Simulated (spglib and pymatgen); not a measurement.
La₅Sn₃I: one structure

Input:

```cif
data_I2La10Sn6
_chemical_formula_sum 'La10 Sn6 I2'
_space_group_name_H-M_alt 'P 1'
_space_group_IT_number 1
_cell_length_a 9.78693
_cell_length_b 9.78693
_cell_length_c 7.16629
_cell_angle_alpha 90.000
_cell_angle_beta 90.000
_cell_angle_gamma 120.000
loop_
_space_group_symop_operation_xyz
  'x, y, z'
loop_
_atom_site_label
_atom_site_type_symbol
_atom_site_fract_x
_atom_site_fract_y
_atom_site_fract_z
_atom_site_occupancy
La1 La 0.72206 0.00000 0.75000 1
La2 La 0.27794 0.00000 0.25000 1
La3 La 0.72206 0.72206 0.25000 1
La4 La 0.27794 0.27794 0.75000 1
La5 La 0.00000 0.72206 0.75000 1
La6 La 0.00000 0.27794 0.25000 1
La7 La 0.66667 0.33333 0.00000 1
La8 La 0.33333 0.66667 0.00000 1
La9 La 0.33333 0.66667 0.50000 1
La10 La 0.66667 0.33333 0.50000 1
Sn1 Sn 0.38469 0.00000 0.75000 1
Sn2 Sn 0.61531 0.00000 0.25000 1
Sn3 Sn 0.38469 0.38469 0.25000 1
Sn4 Sn 0.61531 0.61531 0.75000 1
Sn5 Sn 0.00000 0.38469 0.75000 1
Sn6 Sn 0.00000 0.61531 0.25000 1
I1 I 0.00000 0.00000 0.50000 1
I2 I 0.00000 0.00000 0.00000 1
```

Task: Determine the space group and list the independent atoms.

Result: Hexagonal, point group 6/mmm, Pearson symbol hP18; the primitive cell holds 18 atoms. Sites, in one of the equivalent choices of origin:

Space group P6₃/mcm (No. 193); a = b = 9.7869 Å, c = 7.1663 Å, α = β = 90.00°, γ = 120.00°

| atom | site | symmetry | x | y | z |
|---|---|---|---|---|---|
| La | 6g | m2m | 0.2779 | 0.2779 | 0.7500 |
| La | 4d | 3.2 | 0.3333 | 0.6667 | 0.0000 |
| Sn | 6g | m2m | 0.3847 | 0.3847 | 0.2500 |
| I | 2b | -3.m | 0.0000 | 0.0000 | 0.0000 |

The structure is the DFT-relaxed one (GGA, GGA+U or r2SCAN) of Materials Project entry mp-30211. By spglib and pymatgen, symprec 0.01 Å.
